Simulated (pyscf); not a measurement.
HO–SiH(OH)–SH (SMILES O[SiH](O)S) + H₂ (SMILES [H][H]) → HO–SiH₂–OH (SMILES O[SiH2]O) + H₂S (SMILES S), a four-centre exchange (singlet surface; S–Si, H–H broken, H–Si, H–S formed). Single points on ωB97X-D3(BJ)/def2-SVP structures (PySCF, gas phase). Energies in kcal/mol from the separated reactants.

Small-basis levels: PySCF, no dispersion term, spherical d functions. 

Question: In single points SVWN5/6-31G* puts the saddle at 40.3 kcal/mol and the reaction energy at +14.5 kcal/mol. Should these be trusted to within a few kcal/mol? Compare with ωB97M-D3(BJ)/def2-TZVP.

Answer: ωB97M-D3(BJ)/def2-TZVP gives ΔE‡ = 53.6 kcal/mol and ΔE = +11.2 kcal/mol. SVWN5/6-31G* lies 13.3 kcal/mol under it in the barrier and 3.3 kcal/mol over it in the reaction energy, so on this step it does not hold to within 3.0 kcal/mol. ωB97M-D3(BJ)/def2-TZVP has limits of its own. This is the saddle that the search found; another between the same sides may lie lower.
